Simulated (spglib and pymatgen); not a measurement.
# La2Ru2I structure problem

Space group P6₃/mmc (No. 194); a = 4.3360 Å, b = 4.3360 Å, c = 17.8677 Å, α = 90.00°, β = 90.00°, γ = 120.00°

```csv
atom,site,symmetry,x,y,z
La,4e,3m.,0.0000,0.0000,0.1051
Ru,4f,3m.,0.6667,0.3333,0.0060
I,2c,-6m2,0.3333,0.6667,0.2500
```

**Question.** Which lines does a powder of this crystal give with Ag Kα radiation (λ = 0.560885 Å)?

**Answer.** Simulated powder pattern, Ag Kα, λ = 0.560885 Å (kinematic, ideal powder, no thermal factors, no anomalous dispersion; the 30 strongest lines at most, above 1 %, up to 2θ = 30°):

```csv
2θ (°),d (Å),I/Imax (%),hkl
3.60,8.934,31,(0002)
7.20,4.467,3.0,(0004)
8.57,3.755,5.9,(1 0 -1 0)
8.75,3.675,12,(1 0 -1 1)
10.13,3.176,13,(1 0 -1 3)
11.20,2.874,100,(1 0 -1 4)
12.44,2.589,2.7,(1 0 -1 5)
13.81,2.333,18,(1 0 -1 6)
14.43,2.233,12,(0008)
14.86,2.168,54,(1 1 -2 0)
15.27,2.111,6.7,(1 0 -1 7)
15.30,2.107,6.0,(1 1 -2 2)
18.02,1.791,2.9,(2 0 -2 3)
18.06,1.787,3.0,(0 0 0 10)
18.65,1.731,25,(2 0 -2 4)
20.02,1.613,6.4,(1 0 -1 10)
20.34,1.588,5.9,(2 0 -2 6)
20.77,1.556,25,(1 1 -2 8)
21.69,1.491,3.3,(1 0 -1 11)
23.47,1.379,8.1,(1 1 -2 10)
23.93,1.353,24,(2 1 -3 4)
25.03,1.294,3.3,(2 0 -2 10)
25.29,1.281,6.1,(2 1 -3 6)
25.89,1.252,11,(3 0 -3 0)
26.13,1.240,2.7,(2 1 -3 7)
26.42,1.227,4.6,(1 1 -2 12)
26.84,1.208,4.4,(1 0 -1 14)
29.23,1.111,4.1,(2 1 -3 10)
29.76,1.092,8.1,(3 0 -3 8)
29.99,1.084,6.6,(2 2 -4 0)
```

The structure is the DFT-relaxed one (GGA, GGA+U or r2SCAN) of Materials Project entry mp-1205711. By spglib and pymatgen, symprec 0.01 Å.
